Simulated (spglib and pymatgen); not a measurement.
```cif
data_H8Al4O18Si4
_chemical_formula_sum 'Al4 Si4 H8 O18'
_space_group_name_H-M_alt 'P1'
_space_group_IT_number 1
_space_group_name_Hall 'P 1'
_cell_length_a 5.21298
_cell_length_b 7.47878
_cell_length_c 9.05155
_cell_angle_alpha 88.213
_cell_angle_beta 89.728
_cell_angle_gamma 75.025
loop_
_atom_site_label
_atom_site_type_symbol
_atom_site_symmetry_multiplicity
_atom_site_Wyckoff_symbol
_atom_site_fract_x
_atom_site_fract_y
_atom_site_fract_z
_atom_site_occupancy
Al1 Al 1 a 0.35937 0.54279 0.49293 1
Al2 Al 1 a 0.35556 0.54174 0.82874 1
Al3 Al 1 a 0.86289 0.53978 0.99261 1
Al4 Al 1 a 0.85204 0.54565 0.32866 1
Si1 Si 1 a 0.05899 0.92786 0.33722 1
Si2 Si 1 a 0.07225 0.92455 0.66587 1
Si3 Si 1 a 0.55801 0.92520 0.83758 1
Si4 Si 1 a 0.57376 0.92575 0.16578 1
H1 H 1 a 0.20483 0.69005 0.06045 1
H2 H 1 a 0.12045 0.28802 0.17151 1
H3 H 1 a 0.10073 0.29275 0.50379 1
H4 H 1 a 0.11182 0.28632 0.81669 1
H5 H 1 a 0.69560 0.70469 0.55780 1
H6 H 1 a 0.61658 0.28591 0.66758 1
H7 H 1 a 0.61376 0.28514 0.99822 1
H8 H 1 a 0.60506 0.29272 0.31393 1
O1 O 1 a 0.11029 0.70486 0.35203 1
O2 O 1 a 0.18451 0.70184 0.66183 1
O3 O 1 a 0.06050 0.02075 0.49925 1
O4 O 1 a 0.27238 0.99784 0.23144 1
O5 O 1 a 0.26330 0.01895 0.76440 1
O6 O 1 a 0.61266 0.70199 0.85242 1
O7 O 1 a 0.68358 0.70288 0.16122 1
O8 O 1 a 0.56233 0.02000 0.99839 1
O9 O 1 a 0.76957 0.99464 0.73003 1
O10 O 1 a 0.76579 0.02147 0.26237 1
O11 O 1 a 0.11270 0.69014 0.96704 1
O12 O 1 a 0.01614 0.41589 0.16569 1
O13 O 1 a 0.09684 0.41786 0.46985 1
O14 O 1 a 0.10403 0.40591 0.85791 1
O15 O 1 a 0.60645 0.69553 0.46521 1
O16 O 1 a 0.51630 0.41478 0.66405 1
O17 O 1 a 0.60239 0.41316 0.96912 1
O18 O 1 a 0.59953 0.41058 0.35739 1
```

**Question.** List the strongest reflections for Ag Kα radiation (λ = 0.560885 Å).

**Answer.** Simulated powder pattern, Ag Kα, λ = 0.560885 Å (kinematic, ideal powder, no thermal factors, no anomalous dispersion; the 30 strongest lines at most, above 1 %, up to 2θ = 30°):

```
2θ (°)  I/Imax (%)          hkl
------  ----------  -----------
4.45           100        (010)
7.11            22        (002)
7.30            63     (-1 0 1)
7.60            63        (111)
7.71            27     (1 1 -1)
8.27            44        (012)
8.51            22     (0 -1 2)
8.91            73        (020)
9.44            27     (1 -1 1)
11.58          9.7     (0 -2 2)
12.41          8.9        (210)
12.43           10     (-1 0 3)
12.55           15        (113)
12.75           15     (1 1 -3)
12.79           16        (200)
13.38          9.1        (030)
13.57           32        (220)
13.65           32     (-1 1 3)
13.90           38     (1 -1 3)
15.96           12        (230)
16.07           12     (-1 2 3)
19.12           14        (240)
19.25           13     (-1 3 3)
19.74           13     (1 -3 3)
20.13          8.1        (143)
21.44           27  (313)+(006)
21.51           13     (3 1 -3)
23.87           13        (153)
24.48           11     (1 5 -3)
24.63           11     (2 -4 0)
```

The structure is the DFT-relaxed one (GGA, GGA+U or r2SCAN) of Materials Project entry mp-541152. Analysis: spglib and pymatgen, 0.01 Å.
